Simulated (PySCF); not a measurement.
PySCF input for Ga(H)(Me)(vinyl) (C3H7Ga), SMILES [CH3][GaH][CH]=C, r2SCAN/def2-TZVP. Geometry: r2SCAN-D4/def2-SVP. The structure was generated by enumeration; whether it is a known compound was not checked. One conformer was computed; it need not be the lowest.

```python
import numpy as np
from pyscf import gto, scf, dft, lo
from pyscf.data import radii
from pyscf.prop.polarizability import rks as pol

mol = gto.M(
    atom='''
    Ga   -0.30442167   -0.33718621    0.00000000
    H    -1.87077176   -0.19952973   -0.00000001
    C     0.55943018   -2.09985788   -0.00000000
    H     0.24080482   -2.67944516    0.88282639
    H     0.24080483   -2.67944515   -0.88282639
    H     1.65829510   -2.04285425   -0.00000000
    C     0.69329420    1.34218979   -0.00000000
    C     0.05324183    2.52616387   -0.00000000
    H     1.79338537    1.36565637    0.00000001
    H     0.58227460    3.48979686    0.00000001
    H    -1.04351846    2.58761881   -0.00000001
    ''',
    basis='def2-TZVP',
    charge=0,
    spin=0,
    symmetry=True,
    max_memory=1600,
    verbose=4,
)
mf = dft.RKS(mol, xc='r2scan').density_fit(auxbasis='def2-universal-jkfit')
mf.grids.level = 4
mf.conv_tol = 1e-10
mf.max_cycle = 100
mf.kernel()
mf.analyze()

# [left out here: the lines that compute and print the populations, bond orders and multipoles]
```

Program output:

```
PySCF version 2.14.0

[INPUT] verbose = 4
[INPUT] num. atoms = 11
[INPUT] num. electrons = 56
[INPUT] charge = 0
[INPUT] spin (= nelec alpha-beta = 2S) = 0
[INPUT] symmetry True subgroup None
[INPUT] Mole.unit = angstrom
[INPUT] Symbol           X                Y                Z      unit          X                Y                Z       unit  Magmom
[INPUT]  1 Ga    -0.304421670000  -0.337186210000   0.000000000000 AA   -0.575273582683  -0.637189589880   0.000000000000 Bohr   0.0
[INPUT]  2 H     -1.870771760000  -0.199529730000  -0.000000010000 AA   -3.535246267971  -0.377056543408  -0.000000018897 Bohr   0.0
[INPUT]  3 C      0.559430180000  -2.099857880000   0.000000000000 AA    1.057169826016  -3.968156293710   0.000000000000 Bohr   0.0
[INPUT]  4 H      0.240804820000  -2.679445160000   0.882826390000 AA    0.455055159275  -5.063417518191   1.668300092638 Bohr   0.0
[INPUT]  5 H      0.240804830000  -2.679445150000  -0.882826390000 AA    0.455055178172  -5.063417499294  -1.668300092638 Bohr   0.0
[INPUT]  6 H      1.658295100000  -2.042854250000   0.000000000000 AA    3.133723572708  -3.860435044904   0.000000000000 Bohr   0.0
[INPUT]  7 C      0.693294200000   1.342189790000   0.000000000000 AA    1.310136161749   2.536371110287   0.000000000000 Bohr   0.0
[INPUT]  8 C      0.053241830000   2.526163870000   0.000000000000 AA    0.100612477071   4.773757860071   0.000000000000 Bohr   0.0
[INPUT]  9 H      1.793385370000   1.365656370000   0.000000010000 AA    3.389007185102   2.580716519568   0.000000018897 Bohr   0.0
[INPUT] 10 H      0.582274600000   3.489796860000   0.000000010000 AA    1.100339523291   6.594760295767   0.000000018897 Bohr   0.0
[INPUT] 11 H     -1.043518460000   2.587618810000  -0.000000010000 AA   -1.971964095328   4.889890865673  -0.000000018897 Bohr   0.0

nuclear repulsion = 238.238837290285
point group symmetry = Cs
symmetry origin: [-3.37451190e-10 -2.69960873e-09 -1.17273236e-18]
symmetry axis x: [ 1.00000000e+00 -1.14934906e-09  2.57685619e-09]
symmetry axis y: [-1.14934906e-09 -1.00000000e+00 -1.35626007e-10]
symmetry axis z: [-2.57685619e-09 -1.35625850e-10  1.00000000e+00]
num. orbitals of irrep A' = 126
num. orbitals of irrep A" = 57
number of shells = 77
number of NR pGTOs = 294
number of NR cGTOs = 183
basis = def2-TZVP
ecp = {}


[settings echo left out]
init E= -2042.73090652366
HOMO (A') = -0.314537322224867  LUMO (A") = -0.125870128651571  gap/eV = 5.13390
cycle= 1 E= -2043.16646484959  delta_E= -0.436  |g|= 0.994  |ddm|= 2.44
HOMO (A") = -0.181435646634524  LUMO (A") = -0.0615172160323123  gap/eV = 3.26315
cycle= 2 E= -2042.97573283242  delta_E= 0.191  |g|= 1.52  |ddm|= 1.43
HOMO (A') = -0.243393120168845  LUMO (A") = -0.0724760209130295  gap/eV = 4.65089
cycle= 3 E= -2043.3012447757  delta_E= -0.326  |g|= 0.058  |ddm|= 0.944
HOMO (A') = -0.249605701000541  LUMO (A") = -0.076490892989125  gap/eV = 4.71069
cycle= 4 E= -2043.30185784805  delta_E= -0.000613  |g|= 0.0419  |ddm|= 0.0973
HOMO (A') = -0.247568318031284  LUMO (A") = -0.0761965296832194  gap/eV = 4.66326
cycle= 5 E= -2043.30226798522  delta_E= -0.00041  |g|= 0.0178  |ddm|= 0.038
HOMO (A') = -0.24816047658603  LUMO (A") = -0.0757433324274883  gap/eV = 4.69171
cycle= 6 E= -2043.30235503864  delta_E= -8.71e-05  |g|= 0.00532  |ddm|= 0.0155
HOMO (A') = -0.248032825031824  LUMO (A") = -0.0756532522655569  gap/eV = 4.69069
cycle= 7 E= -2043.30236276736  delta_E= -7.73e-06  |g|= 0.00123  |ddm|= 0.00448
HOMO (A') = -0.248091565772337  LUMO (A") = -0.0757196233634563  gap/eV = 4.69048
cycle= 8 E= -2043.3023631799  delta_E= -4.13e-07  |g|= 0.00021  |ddm|= 0.00125
HOMO (A') = -0.248084406822248  LUMO (A") = -0.0757135973561534  gap/eV = 4.69045
cycle= 9 E= -2043.30236319385  delta_E= -1.4e-08  |g|= 7.57e-05  |ddm|= 0.00034
HOMO (A') = -0.248093712344636  LUMO (A") = -0.0757196064697911  gap/eV = 4.69054
cycle= 10 E= -2043.30236319512  delta_E= -1.26e-09  |g|= 1.66e-05  |ddm|= 6.51e-05
HOMO (A') = -0.248093269238103  LUMO (A") = -0.0757187158220249  gap/eV = 4.69055
cycle= 11 E= -2043.30236319519  delta_E= -7.91e-11  |g|= 3.07e-06  |ddm|= 1.74e-05
HOMO (A') = -0.248092738024696  LUMO (A") = -0.0757185215682377  gap/eV = 4.69054
Extra cycle  E= -2043.30236319517  delta_E= 2e-11  |g|= 4.19e-06  |ddm|= 7.31e-06
converged SCF energy = -2043.30236319517
**** SCF Summaries ****
Total Energy =                       -2043.302363195174848
Nuclear Repulsion Energy =             238.238837290284835
One-electron Energy =                -3316.891099370035590
Two-electron Energy =                 1035.349898884576078
Two-electron Coulomb Energy =         1129.174947156652479
DFT Exchange-Correlation Energy =      -93.825048272076415
HOMO-LUMO gap [eV] =                     4.690541343891735
Wave-function symmetry = A'
occupancy for each irrep:     A'   A"
                              22    6
**** MO energy ****
MO #1 (A' #1), energy= -371.964805130341 occ= 2
MO #2 (A' #2), energy= -45.7123246189686 occ= 2
[...]
pop of  0 Ga 5px          0.00862
pop of  0 Ga 5py          0.00736
pop of  0 Ga 5pz          0.00122
pop of  0 Ga 6px          0.00017
pop of  0 Ga 6py          0.00009
pop of  0 Ga 6pz          0.00008
pop of  0 Ga 3dxy         1.99697
pop of  0 Ga 3dyz         1.99843
pop of  0 Ga 3dz^2        1.99684
pop of  0 Ga 3dxz         1.99856
pop of  0 Ga 3dx2-y2      1.99681
pop of  0 Ga 4dxy         0.00180
pop of  0 Ga 4dyz         0.00133
pop of  0 Ga 4dz^2        0.00074
pop of  0 Ga 4dxz         0.00056
pop of  0 Ga 4dx2-y2      0.00186
pop of  0 Ga 5dxy         0.00064
pop of  0 Ga 5dyz         0.00092
pop of  0 Ga 5dz^2        0.00059
pop of  0 Ga 5dxz         0.00058
pop of  0 Ga 5dx2-y2      0.00060
pop of  0 Ga 6dxy         0.00050
pop of  0 Ga 6dyz         0.00020
pop of  0 Ga 6dz^2        0.00008
pop of  0 Ga 6dxz         0.00006
pop of  0 Ga 6dx2-y2      0.00073
pop of  0 Ga 4f-3         0.00010
pop of  0 Ga 4f-2         0.00000
pop of  0 Ga 4f-1         0.00005
pop of  0 Ga 4f+0         0.00011
pop of  0 Ga 4f+1         0.00008
pop of  0 Ga 4f+2         0.00009
pop of  0 Ga 4f+3         0.00077
pop of  1 H 1s            1.09008
pop of  1 H 2s            0.00145
pop of  1 H 3s            0.00048
pop of  1 H 2px           0.00174
pop of  1 H 2py           0.00011
pop of  1 H 2pz           0.00009
pop of  2 C 1s            1.99991
pop of  2 C 2s            1.08735
pop of  2 C 3s            0.00128
pop of  2 C 4s            0.00261
pop of  2 C 5s            0.00020
pop of  2 C 2px           1.14151
pop of  2 C 2py           1.22461
pop of  2 C 2pz           1.11696
pop of  2 C 3px           0.00134
pop of  2 C 3py           0.00193
pop of  2 C 3pz           0.00064
pop of  2 C 4px           0.00049
pop of  2 C 4py           0.00026
pop of  2 C 4pz           0.00009
pop of  2 C 3dxy          0.00033
pop of  2 C 3dyz          0.00052
pop of  2 C 3dz^2         0.00059
pop of  2 C 3dxz          0.00050
pop of  2 C 3dx2-y2       0.00054
pop of  2 C 4dxy          0.00011
pop of  2 C 4dyz          0.00040
pop of  2 C 4dz^2         0.00012
pop of  2 C 4dxz          0.00002
pop of  2 C 4dx2-y2       0.00031
pop of  2 C 4f-3          0.00001
pop of  2 C 4f-2          0.00001
pop of  2 C 4f-1          0.00081
pop of  2 C 4f+0          0.00000
pop of  2 C 4f+1          0.00042
pop of  2 C 4f+2          0.00001
pop of  2 C 4f+3          0.00066
pop of  3 H 1s            0.86136
pop of  3 H 2s            0.00383
pop of  3 H 3s            0.00201
pop of  3 H 2px           0.00016
pop of  3 H 2py           0.00043
pop of  3 H 2pz           0.00039
pop of  4 H 1s            0.86136
pop of  4 H 2s            0.00383
pop of  4 H 3s            0.00201
pop of  4 H 2px           0.00016
pop of  4 H 2py           0.00043
pop of  4 H 2pz           0.00039
pop of  5 H 1s            0.87111
pop of  5 H 2s            0.00414
pop of  5 H 3s            0.00206
pop of  5 H 2px           0.00058
pop of  5 H 2py           0.00027
pop of  5 H 2pz           0.00007
pop of  6 C 1s            1.99991
pop of  6 C 2s            1.08249
pop of  6 C 3s            0.00215
pop of  6 C 4s            0.00159
pop of  6 C 5s            0.00019
pop of  6 C 2px           1.11323
pop of  6 C 2py           1.15034
pop of  6 C 2pz           0.95440
pop of  6 C 3px           0.00247
pop of  6 C 3py           0.00292
pop of  6 C 3pz           0.00196
pop of  6 C 4px           0.00057
pop of  6 C 4py           0.00086
pop of  6 C 4pz           0.00009
pop of  6 C 3dxy          0.00111
pop of  6 C 3dyz          0.00044
pop of  6 C 3dz^2         0.00180
pop of  6 C 3dxz          0.00027
pop of  6 C 3dx2-y2       0.00071
pop of  6 C 4dxy          0.00027
pop of  6 C 4dyz          0.00011
pop of  6 C 4dz^2         0.00008
pop of  6 C 4dxz          0.00001
pop of  6 C 4dx2-y2       0.00054
pop of  6 C 4f-3          0.00006
pop of  6 C 4f-2          0.00001
pop of  6 C 4f-1          0.00035
pop of  6 C 4f+0          0.00021
pop of  6 C 4f+1          0.00038
pop of  6 C 4f+2          0.00001
pop of  6 C 4f+3          0.00102
pop of  7 C 1s            1.99991
pop of  7 C 2s            1.04437
pop of  7 C 3s            0.00319
pop of  7 C 4s            0.00060
pop of  7 C 5s            0.00007
pop of  7 C 2px           1.10564
pop of  7 C 2py           1.08586
pop of  7 C 2pz           0.94043
pop of  7 C 3px           0.00386
pop of  7 C 3py           0.00392
pop of  7 C 3pz           0.00224
pop of  7 C 4px           0.00041
pop of  7 C 4py           0.00092
pop of  7 C 4pz           0.00023
pop of  7 C 3dxy          0.00149
pop of  7 C 3dyz          0.00042
pop of  7 C 3dz^2         0.00189
pop of  7 C 3dxz          0.00009
pop of  7 C 3dx2-y2       0.00133
pop of  7 C 4dxy          0.00024
pop of  7 C 4dyz          0.00005
pop of  7 C 4dz^2         0.00004
pop of  7 C 4dxz          0.00002
pop of  7 C 4dx2-y2       0.00032
pop of  7 C 4f-3          0.00009
pop of  7 C 4f-2          0.00000
pop of  7 C 4f-1          0.00046
pop of  7 C 4f+0          0.00021
pop of  7 C 4f+1          0.00045
pop of  7 C 4f+2          0.00000
pop of  7 C 4f+3          0.00109
pop of  8 H 1s            0.87726
pop of  8 H 2s            0.00477
pop of  8 H 3s            0.00227
pop of  8 H 2px           0.00072
pop of  8 H 2py           0.00013
pop of  8 H 2pz           0.00026
pop of  9 H 1s            0.87393
pop of  9 H 2s            0.00515
pop of  9 H 3s            0.00244
pop of  9 H 2px           0.00025
pop of  9 H 2py           0.00058
pop of  9 H 2pz           0.00024
pop of  10 H 1s           0.87557
pop of  10 H 2s           0.00492
pop of  10 H 3s           0.00242
pop of  10 H 2px          0.00083
pop of  10 H 2py          0.00004
pop of  10 H 2pz          0.00026
 [note: PySCF takes these on meta-Lowdin orbitals]
 ** Mulliken atomic charges  **
charge of    0Ga =      0.46551
charge of    1H =     -0.09395
charge of    2C =     -0.58454
charge of    3H =      0.13182
charge of    4H =      0.13182
charge of    5H =      0.12177
charge of    6C =     -0.32054
charge of    7C =     -0.19983
charge of    8H =      0.11458
charge of    9H =      0.11741
charge of   10H =      0.11596
Dipole moment(X, Y, Z, Debye):  0.59993,  0.07524,  0.00000
Mulliken charges [ 0.3583 -0.0994 -0.5238  0.1294  0.1294  0.1267 -0.2601 -0.2056  0.1085
  0.111   0.1256] spin [0. 0. 0. 0. 0. 0. 0. 0. 0. 0. 0.]
lowdin charges [ 0.3703 -0.0917 -0.5116  0.1328  0.1328  0.125  -0.3342 -0.1978  0.1351
  0.1152  0.1242] spin [0. 0. 0. 0. 0. 0. 0. 0. 0. 0. 0.]
meta_lowdin charges [ 0.4655 -0.094  -0.5845  0.1318  0.1318  0.1218 -0.3205 -0.1998  0.1146
  0.1174  0.116 ] spin [0. 0. 0. 0. 0. 0. 0. 0. 0. 0. 0.]
IAO charges [ 0.6884 -0.1562 -0.7514  0.1605  0.1605  0.1506 -0.4343 -0.253   0.1443
  0.1469  0.1438] spin [0. 0. 0. 0. 0. 0. 0. 0. 0. 0. 0.]
bond order Ga1-H2: Mayer 0.934, Wiberg (Lowdin) 0.908
bond order Ga1-C3: Mayer 0.975, Wiberg (Lowdin) 1.190
bond order Ga1-H4: Mayer 0.019, Wiberg (Lowdin) 0.102
bond order C3-H4: Mayer 0.948, Wiberg (Lowdin) 0.902
bond order Ga1-H5: Mayer 0.019, Wiberg (Lowdin) 0.102
bond order C3-H5: Mayer 0.948, Wiberg (Lowdin) 0.902
bond order C3-H6: Mayer 0.952, Wiberg (Lowdin) 0.912
bond order Ga1-C7: Mayer 0.971, Wiberg (Lowdin) 1.084
bond order Ga1-C8: Mayer 0.090, Wiberg (Lowdin) 0.312
bond order C7-C8: Mayer 1.895, Wiberg (Lowdin) 2.226
bond order C7-H9: Mayer 0.932, Wiberg (Lowdin) 0.846
bond order C8-H9: Mayer 0.004, Wiberg (Lowdin) 0.119
bond order C7-H10: Mayer 0.007, Wiberg (Lowdin) 0.114
bond order C8-H10: Mayer 0.951, Wiberg (Lowdin) 0.896
bond order C7-H11: Mayer -0.001, Wiberg (Lowdin) 0.111
bond order C8-H11: Mayer 0.951, Wiberg (Lowdin) 0.886
dipole / D [0.5999 0.0752 0.    ] traceless quadrupole (Buckingham) / D A [[-2.2333  0.2444  0.    ]
 [ 0.2444  1.1604 -0.    ]
 [ 0.     -0.      1.0729]]
ESP charges [ 0.79   -0.2633 -0.8252  0.1833  0.1833  0.1764 -0.3634 -0.3607  0.1452
  0.1837  0.1507]
Isotropic polarizability 66.653665545
Polarizability anisotropy 40.0509907546
```

The calculation finished and met its thresholds.
